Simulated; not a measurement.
Part of a stacking-fault line: Y (hcp), pyramidal I {10-11} plane, cut in the gap of 0.46 Å, slip along 1/3<11-23>

The numbers are results of PBE (plane waves to 420 eV, PAW), not measurements.

Spin-orbit coupling is left out.

One fault in a tilted periodic cell of 10 layers, atoms relaxed along the normal alone, height held; slip vector 6.772 Å. Of 18 even steps, 4/18, 5/18, 6/18, 7/18, 8/18, 9/18, 10/18, 11/18, 12/18, 13/18, 14/18 are missing: they put atoms on top of each other or did not converge, so the peak may lie among them.

```csv
fraction of slip,γ (mJ/m²)
0.000,0
0.056,128
0.111,476
0.167,994
0.833,1190
0.889,568
0.944,138
```
